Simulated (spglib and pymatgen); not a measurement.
Space group P6₃/mmc (No. 194); a = b = 4.1579 Å, c = 15.4586 Å, α = β = 90.00°, γ = 120.00°

```json
[
 {"atom": "Tm", "site": "2b", "symmetry": "-6m2", "x": "0.0000", "y": "0.0000", "z": "0.2500"},
 {"atom": "Tm", "site": "2a", "symmetry": "-3m.", "x": "0.0000", "y": "0.0000", "z": "0.0000"},
 {"atom": "Zn", "site": "4f", "symmetry": "3m.", "x": "0.3333", "y": "0.6667", "z": "0.1492"},
 {"atom": "Ge", "site": "4f", "symmetry": "3m.", "x": "0.6667", "y": "0.3333", "z": "0.1133"}
]
```

Do the factor-group analysis of the Γ-point phonons.

Point group 6/mmm, 12 atoms in the primitive cell, 36 modes. Γ = 2A1g + 3B1g + 2E1g + 3E2g + 4A2u + 3B2u + 4E1u + 3E2u. Acoustic: A2u + E1u. IR active: 3A2u + 3E1u. Raman active: 2A1g + 2E1g + 3E2g. Silent: 3B1g + 3B2u + 3E2u. (Labels as in phonopy's character tables, standard setting.)

State what symmetry allows for the dielectric, piezoelectric and elastic tensors.


| Quantity | Result |
|---|---|
| Point group | 6/mmm |
| Centre of inversion | yes |
| Chiral (Sohncke) group | no |
| Spontaneous polarisation | forbidden |
| Dielectric tensor | 2 independent; non-zero ε11, ε22, ε33 |
| Piezoelectric tensor | all zero |
| Elastic tensor | 5 independent; non-zero C11, C12, C13, C22, C23, C33, C44, C55, C66 |

(Cartesian frame: a along x, b in the xy plane; Voigt indices.)

Structure: Materials Project mp-1207947, relaxed with DFT. By spglib and pymatgen, symprec 0.01 Å.
